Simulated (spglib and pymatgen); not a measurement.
**KScBP$_{2}$HO$_{9}$ in P-1**

Space group P-1 (No. 2); a = 5.340 Å, b = 8.399 Å, c = 8.473 Å, α = 88.22°, β = 79.94°, γ = 86.66°

```json
[
 {"atom": "K", "site": "2i", "symmetry": "1", "x": "0.7197", "y": "0.3231", "z": "0.1204"},
 {"atom": "Sc", "site": "2i", "symmetry": "1", "x": "0.2764", "y": "0.1966", "z": "0.8045"},
 {"atom": "B", "site": "2i", "symmetry": "1", "x": "0.1124", "y": "0.2712", "z": "0.4415"},
 {"atom": "H", "site": "2i", "symmetry": "1", "x": "0.4191", "y": "0.1319", "z": "0.4839"},
 {"atom": "P", "site": "2i", "symmetry": "1", "x": "0.2130", "y": "0.0604", "z": "0.1935"},
 {"atom": "P", "site": "2i", "symmetry": "1", "x": "0.1937", "y": "0.5760", "z": "0.3008"},
 {"atom": "O", "site": "2i", "symmetry": "1", "x": "0.4399", "y": "0.6366", "z": "0.2041"},
 {"atom": "O", "site": "2i", "symmetry": "1", "x": "0.2816", "y": "0.1966", "z": "0.5468"},
 {"atom": "O", "site": "2i", "symmetry": "1", "x": "0.4665", "y": "0.0034", "z": "0.2475"},
 {"atom": "O", "site": "2i", "symmetry": "1", "x": "0.0282", "y": "0.4067", "z": "0.7934"},
 {"atom": "O", "site": "2i", "symmetry": "1", "x": "0.0384", "y": "0.1540", "z": "0.3348"},
 {"atom": "O", "site": "2i", "symmetry": "1", "x": "0.0592", "y": "0.9234", "z": "0.1555"},
 {"atom": "O", "site": "2i", "symmetry": "1", "x": "0.1251", "y": "0.6649", "z": "0.4637"},
 {"atom": "O", "site": "2i", "symmetry": "1", "x": "0.2680", "y": "0.1795", "z": "0.0498"},
 {"atom": "O", "site": "2i", "symmetry": "1", "x": "0.2576", "y": "0.3964", "z": "0.3404"}
]
```

Problem. Decompose the zone-centre vibrations into irreducible representations and say which are IR or Raman active.

Solution. Point group -1, 30 atoms in the primitive cell, 90 modes. Γ = 45Ag + 45Au. Acoustic: 3Au. IR active: 42Au. Raman active: 45Ag. Silent: none. (Labels as in phonopy's character tables, standard setting.)

Problem. Which tensor components does the point group allow?

Solution. 
- Point group: -1
- Centre of inversion: yes
- Chiral (Sohncke) group: no
- Spontaneous polarisation: forbidden
- Dielectric tensor: 6 independent; non-zero ε11, ε22, ε33, ε23, ε13, ε12
- Piezoelectric tensor: all zero
- Elastic tensor: 21 independent; non-zero C11, C12, C13, C14, C15, C16, C22, C23, C24, C25, C26, C33, C34, C35, C36, C44, C45, C46, C55, C56, C66

(Cartesian frame: a along x, b in the xy plane; Voigt indices.)

Structure: Materials Project mp-23808, relaxed with DFT. (spglib and pymatgen; tolerance 0.01 Å.)
